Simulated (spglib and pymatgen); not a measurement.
```cif
data_Fe2La2Rh2Si4
_chemical_formula_sum 'La2 Fe2 Si4 Rh2'
_space_group_name_H-M_alt 'I-4m2'
_space_group_IT_number 119
_space_group_name_Hall 'I -4 -2'
_cell_length_a 4.11498
_cell_length_b 4.11498
_cell_length_c 10.12877
_cell_angle_alpha 90.000
_cell_angle_beta 90.000
_cell_angle_gamma 90.000
loop_
_atom_site_label
_atom_site_type_symbol
_atom_site_symmetry_multiplicity
_atom_site_Wyckoff_symbol
_atom_site_fract_x
_atom_site_fract_y
_atom_site_fract_z
_atom_site_occupancy
La1 La 2 a 0.00000 0.00000 0.00000 1
Fe1 Fe 2 d 0.50000 0.00000 0.25000 1
Si1 Si 4 e 0.00000 0.00000 0.36531 1
Rh1 Rh 2 c 0.00000 0.50000 0.25000 1
```

Do the factor-group analysis of the Γ-point phonons.

Point group -42m, 5 atoms in the primitive cell, 15 modes. Γ = A1 + 4B2 + 5E. Acoustic: B2 + E. IR active: 3B2 + 4E. Raman active: A1 + 3B2 + 4E. Silent: none. (Labels as in phonopy's character tables, standard setting.)

Which tensor components does the point group allow?


```
Property                                                                               Result
------------------------  -------------------------------------------------------------------
Point group                                                                              -42m
Centre of inversion                                                                        no
Chiral (Sohncke) group                                                                     no
Spontaneous polarisation                                                            forbidden
Dielectric tensor                                       2 independent; non-zero ε11, ε22, ε33
Piezoelectric tensor                               2 independent; non-zero d15, d24, d31, d32
Elastic tensor            6 independent; non-zero C11, C12, C13, C22, C23, C33, C44, C55, C66
```

(Cartesian frame: a along x, b in the xy plane; Voigt indices.)

Coordinates from mp-1222890 of the Materials Project (computed, not measured). Worked out with spglib and pymatgen to 0.01 Å.
